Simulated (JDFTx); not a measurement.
An input for a modified build of JDFTx (Co(110), linear PCM (GLSSA13), water, 1 M NaF; bohr, hartree) and the course of its log:

```
lattice \
  6.6391936909 0.0000000000 0.0000000000 \
  0.0000000000 4.6946188891 0.0000000000 \
  0.0000000000 0.0000000000 39.6842486171
coords-type Lattice
ion Co 0.0000000000 0.0000000000 -0.1182993010 0
ion Co 0.5000000000 0.5000000000 -0.0591496510 0
ion Co 0.0000000000 0.0000000000 0.0000000000 0
ion Co 0.5000000000 0.5000000000 0.0591496510 0
ion Co 0.0000000000 0.0000000000 0.1182993010 0
ion-species pseudo/co_pbe_v1.2.upf
elec-cutoff 20 100
elec-ex-corr gga-PBE
coulomb-interaction Slab 001
coulomb-truncation-embed 0 0 0
kpoint-folding 8 10 1
elec-smearing Fermi 0.004
elec-n-bands 58
spintype z-spin
elec-initial-magnetization 8.5 no
initial-magnetic-moments Co 1.7 1.7 1.7 1.7 1.7
elec-initial-charge +0.0872
electronic-scf nIterations 100 energyDiffThreshold 1e-08 mixFraction 0.3
fluid LinearPCM
pcm-variant GLSSA13
fluid-solvent H2O
fluid-cation Na+ 1
fluid-anion F- 1
fluid-minimize nIterations 400 knormThreshold 1e-11
wavefunction read f0.wfns
elec-initial-eigenvals f0.eigenvals
fluid-initial-state f0.fluidState
dump-name f0_q0.$VAR
dump End State Ecomponents EigStats BandEigs Forces ElecDensity IonicPositions Fillings Kpoints Dtot FluidDebug BoundCharge FluidDensity
```

```
[one cycle in 5 is shown, and the last three; fluid-solver lines are left out]
	FillingsUpdate:  mu: -0.077954561  nElectrons: 85.087200  magneticMoment: [ Abs: 9.73775  Tot: +8.93708 ]
SCF: Cycle:  0   F: -742.856082422884128   dF: +5.554e-01   |Residual|: 3.739e-01   |deigs|: 2.097e-03
	FillingsUpdate:  mu: -0.114187333  nElectrons: 85.087200  magneticMoment: [ Abs: 9.88973  Tot: +8.94600 ]
SCF: Cycle:  5   F: -743.411216642667569   dF: -1.891e-03   |Residual|: 4.264e-02   |deigs|: 6.317e-03
	FillingsUpdate:  mu: -0.126925375  nElectrons: 85.087200  magneticMoment: [ Abs: 9.77276  Tot: +8.95073 ]
SCF: Cycle: 10   F: -743.413806887928672   dF: -6.819e-05   |Residual|: 2.647e-03   |deigs|: 1.906e-03
	FillingsUpdate:  mu: -0.131546995  nElectrons: 85.087200  magneticMoment: [ Abs: 9.76188  Tot: +8.95039 ]
SCF: Cycle: 15   F: -743.413866046603175   dF: -5.918e-06   |Residual|: 7.958e-04   |deigs|: 6.324e-04
	FillingsUpdate:  mu: -0.131968313  nElectrons: 85.087200  magneticMoment: [ Abs: 9.76243  Tot: +8.94787 ]
SCF: Cycle: 20   F: -743.413871334301348   dF: -1.030e-07   |Residual|: 3.915e-04   |deigs|: 4.197e-04
	FillingsUpdate:  mu: -0.132124981  nElectrons: 85.087200  magneticMoment: [ Abs: 9.76231  Tot: +8.94751 ]
SCF: Cycle: 25   F: -743.413871913151866   dF: -1.712e-08   |Residual|: 1.316e-04   |deigs|: 1.387e-04
	FillingsUpdate:  mu: -0.132072165  nElectrons: 85.087200  magneticMoment: [ Abs: 9.76201  Tot: +8.94767 ]
SCF: Cycle: 30   F: -743.413871938482544   dF: -6.023e-10   |Residual|: 1.772e-04   |deigs|: 6.672e-05
	FillingsUpdate:  mu: -0.132082447  nElectrons: 85.087200  magneticMoment: [ Abs: 9.76188  Tot: +8.94779 ]
SCF: Cycle: 35   F: -743.413871884552009   dF: +9.337e-08   |Residual|: 2.108e-04   |deigs|: 6.139e-05
	FillingsUpdate:  mu: -0.132093930  nElectrons: 85.087200  magneticMoment: [ Abs: 9.76183  Tot: +8.94785 ]
SCF: Cycle: 40   F: -743.413871938689113   dF: +4.782e-08   |Residual|: 1.392e-04   |deigs|: 2.739e-05
	FillingsUpdate:  mu: -0.132085776  nElectrons: 85.087200  magneticMoment: [ Abs: 9.76179  Tot: +8.94788 ]
SCF: Cycle: 45   F: -743.413871977869121   dF: +4.669e-09   |Residual|: 6.668e-05   |deigs|: 3.516e-05
	FillingsUpdate:  mu: -0.132090402  nElectrons: 85.087200  magneticMoment: [ Abs: 9.76179  Tot: +8.94789 ]
SCF: Cycle: 50   F: -743.413871987575931   dF: -2.127e-07   |Residual|: 3.120e-05   |deigs|: 1.986e-05
	FillingsUpdate:  mu: -0.132090546  nElectrons: 85.087200  magneticMoment: [ Abs: 9.76179  Tot: +8.94788 ]
SCF: Cycle: 55   F: -743.413871988843766   dF: -1.694e-07   |Residual|: 1.290e-05   |deigs|: 2.574e-05
	FillingsUpdate:  mu: -0.132107837  nElectrons: 85.087200  magneticMoment: [ Abs: 9.76179  Tot: +8.94788 ]
SCF: Cycle: 60   F: -743.413871961773907   dF: +1.642e-08   |Residual|: 9.628e-05   |deigs|: 3.487e-05
	FillingsUpdate:  mu: -0.132110539  nElectrons: 85.087200  magneticMoment: [ Abs: 9.76180  Tot: +8.94788 ]
SCF: Cycle: 65   F: -743.413871952150657   dF: +1.920e-08   |Residual|: 8.892e-05   |deigs|: 8.901e-06
	FillingsUpdate:  mu: -0.132088897  nElectrons: 85.087200  magneticMoment: [ Abs: 9.76180  Tot: +8.94788 ]
SCF: Cycle: 70   F: -743.413871961191717   dF: +2.671e-08   |Residual|: 1.098e-04   |deigs|: 1.612e-05
	FillingsUpdate:  mu: -0.132109264  nElectrons: 85.087200  magneticMoment: [ Abs: 9.76179  Tot: +8.94788 ]
SCF: Cycle: 75   F: -743.413871960911138   dF: +1.733e-08   |Residual|: 1.131e-04   |deigs|: 3.278e-05
	FillingsUpdate:  mu: -0.132085637  nElectrons: 85.087200  magneticMoment: [ Abs: 9.76180  Tot: +8.94789 ]
SCF: Cycle: 80   F: -743.413871984908610   dF: -3.020e-07   |Residual|: 5.371e-05   |deigs|: 1.005e-05
	FillingsUpdate:  mu: -0.132091257  nElectrons: 85.087200  magneticMoment: [ Abs: 9.76180  Tot: +8.94789 ]
SCF: Cycle: 85   F: -743.413871988511460   dF: -1.800e-07   |Residual|: 2.147e-05   |deigs|: 2.672e-05
	FillingsUpdate:  mu: -0.132091039  nElectrons: 85.087200  magneticMoment: [ Abs: 9.76180  Tot: +8.94789 ]
SCF: Cycle: 90   F: -743.413871988067399   dF: -2.253e-07   |Residual|: 2.819e-05   |deigs|: 2.651e-05
	FillingsUpdate:  mu: -0.132095636  nElectrons: 85.087200  magneticMoment: [ Abs: 9.76180  Tot: +8.94789 ]
SCF: Cycle: 95   F: -743.413871977620602   dF: +2.760e-09   |Residual|: 5.975e-05   |deigs|: 8.270e-05
	FillingsUpdate:  mu: -0.132101507  nElectrons: 85.087200  magneticMoment: [ Abs: 9.76180  Tot: +8.94789 ]
SCF: Cycle: 97   F: -743.413871983539821   dF: -6.938e-08   |Residual|: 5.635e-05   |deigs|: 2.383e-05
	FillingsUpdate:  mu: -0.132101989  nElectrons: 85.087200  magneticMoment: [ Abs: 9.76180  Tot: +8.94789 ]
SCF: Cycle: 98   F: -743.413871966436886   dF: +1.710e-08   |Residual|: 7.900e-05   |deigs|: 9.311e-06
	FillingsUpdate:  mu: -0.132063553  nElectrons: 85.087200  magneticMoment: [ Abs: 9.76180  Tot: +8.94789 ]
SCF: Cycle: 99   F: -743.413871948466863   dF: +1.797e-08   |Residual|: 1.216e-04   |deigs|: 3.829e-05
SCF: None of the convergence criteria satisfied after 100 iterations.
IonicMinimize: Iter:   0  F: -743.413871948466863  |grad|_K:  0.000e+00
IonicMinimize: Converged (|grad|_K<1.000000e-04).
```

This run gave no converged result. The loop ran out of cycles short of its threshold. It has stalled and not diverged: the last ten energies span 7e-08 Ha, so the total is near its end, but levels, forces and charges aren't shown converged.
